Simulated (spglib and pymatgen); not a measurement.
## Tm$_{3}$AlN: one structure

```yaml
crystal:
  lattice:
    - [4.65735, 0.00000, 0.00000]
    - [0.00000, 4.65735, 0.00000]
    - [0.00000, 0.00000, 4.65735]
  atoms:
    - { symbol: Tm, position: [0.50000, 0.50000, 0.00000] }
    - { symbol: Tm, position: [0.00000, 0.50000, 0.50000] }
    - { symbol: Tm, position: [0.50000, 0.00000, 0.50000] }
    - { symbol: Al, position: [0.00000, 0.00000, 0.00000] }
    - { symbol: N, position: [0.50000, 0.50000, 0.50000] }
```

### Question
Compute the reciprocal basis b1, b2, b3 (a_i·b_j = 2π δ_ij).

### Answer
rows in 1/Å:
```
1.3491  0.0000  0.0000
0.0000  1.3491  0.0000
0.0000  0.0000  1.3491
```

Zone volume 2.455 Å⁻³.

### Question
How many irreducible k-points remain of a Γ-centred 10×10×10 mesh, with time reversal?

### Answer
56 of 1000.

The structure is the DFT-relaxed one (GGA, GGA+U or r2SCAN) of Materials Project entry mp-1018641. (spglib and pymatgen; tolerance 0.01 Å.)
